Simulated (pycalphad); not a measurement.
CALPHAD calculation (pycalphad, COST 507 light-alloy database (1999)), 1 atm. The database dates from 1999; later assessments differ in places, in temperatures and in the compounds included. The system is extrapolated from its subsystems; higher-order compounds may be missing. Diffusion is slow at the low end, where real alloys seldom reach equilibrium.

Molar enthalpy of Mg-8.493Al-0.942Zn-14.2Cu (wt.%) in equilibrium (SER reference):

```json
[
 {"T (°C)": "777", "H (kJ/mol)": "28.04", "phases": "liquid"},
 {"T (°C)": "727", "H (kJ/mol)": "26.35", "phases": "liquid"},
 {"T (°C)": "677", "H (kJ/mol)": "24.66", "phases": "liquid"},
 {"T (°C)": "627", "H (kJ/mol)": "22.97", "phases": "liquid"},
 {"T (°C)": "602", "H (kJ/mol)": "22.15", "phases": "liquid"},
 {"T (°C)": "577", "H (kJ/mol)": "21.34", "phases": "liquid"},
 {"T (°C)": "527", "H (kJ/mol)": "17.52", "phases": "liquid + hcp"},
 {"T (°C)": "477", "H (kJ/mol)": "9.31", "phases": "hcp + LAVES_C36"},
 {"T (°C)": "452", "H (kJ/mol)": "8.54", "phases": "hcp + LAVES_C36"},
 {"T (°C)": "427", "H (kJ/mol)": "7.77", "phases": "hcp + LAVES_C36"},
 {"T (°C)": "377", "H (kJ/mol)": "6.26", "phases": "hcp + LAVES_C36"},
 {"T (°C)": "327", "H (kJ/mol)": "4.78", "phases": "hcp + LAVES_C36"},
 {"T (°C)": "277", "H (kJ/mol)": "3.31", "phases": "hcp + LAVES_C36 + QPHASE"},
 {"T (°C)": "227", "H (kJ/mol)": "1.81", "phases": "hcp + LAVES_C36 + QPHASE"},
 {"T (°C)": "177", "H (kJ/mol)": "0.39", "phases": "hcp + LAVES_C36 + QPHASE"},
 {"T (°C)": "127", "H (kJ/mol)": "-0.97", "phases": "hcp + LAVES_C36 + QPHASE"},
 {"T (°C)": "77", "H (kJ/mol)": "-2.28", "phases": "hcp + LAVES_C36 + QPHASE"}
]
```

Cooling from 577 °C to 477 °C, across the freezing range, releases 12.0 kJ/mol, or 444 J/g. The slope is 32 J/(mol K) in the liquid and 31 J/(mol K) just below the solidus, where it includes any heat of precipitation. Liquidus 558 °C, solidus 492 °C. Changes were sought between steps of 25 K, so a narrower field can be missed.

Database names, with the compositions (at.%) that they take in these runs: LAVES_C36: Al 33-36 Mg 33 Cu 30-32 Zn 1; QPHASE: Al 44 Mg 38 Cu 19.
